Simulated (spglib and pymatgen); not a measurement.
```cif
data_Hf2Li4O6
_chemical_formula_sum 'Li4 Hf2 O6'
_space_group_name_H-M_alt 'C2/m'
_space_group_IT_number 12
_space_group_name_Hall '-C 2y'
_cell_length_a 9.64129
_cell_length_b 4.19275
_cell_length_c 3.20795
_cell_angle_alpha 90.000
_cell_angle_beta 91.236
_cell_angle_gamma 90.000
loop_
_atom_site_label
_atom_site_type_symbol
_atom_site_symmetry_multiplicity
_atom_site_Wyckoff_symbol
_atom_site_fract_x
_atom_site_fract_y
_atom_site_fract_z
_atom_site_occupancy
Li1 Li 4 i 0.34331 0.00000 0.49281 1
Hf1 Hf 2 a 0.00000 0.00000 0.00000 1
O1 O 4 i 0.14024 0.00000 0.50933 1
O2 O 2 b 0.00000 0.50000 0.00000 1
```

Decompose the zone-centre vibrations into irreducible representations and say which are IR or Raman active.

Point group 2/m, 6 atoms in the primitive cell, 18 modes. Γ = 4Ag + 2Bg + 4Au + 8Bu. Acoustic: Au + 2Bu. IR active: 3Au + 6Bu. Raman active: 4Ag + 2Bg. Silent: none. (Labels as in phonopy's character tables, standard setting.)

Can this crystal be polar, piezoelectric or chiral, and how many independent tensor components has it?


```
Property                                                                                                     Value
------------------------  ----------------------------------------------------------------------------------------
Point group                                                                                                    2/m
Centre of inversion                                                                                            yes
Chiral (Sohncke) group                                                                                          no
Spontaneous polarisation                                                                                 forbidden
Dielectric tensor                                                       4 independent; non-zero ε11, ε22, ε33, ε13
Piezoelectric tensor                                                                                      all zero
Elastic tensor            13 independent; non-zero C11, C12, C13, C15, C22, C23, C25, C33, C35, C44, C46, C55, C66
```

(Cartesian frame: b along y, a along x; Voigt indices.)

Structure: Materials Project mp-2724101, relaxed with DFT. By spglib and pymatgen, symprec 0.01 Å.
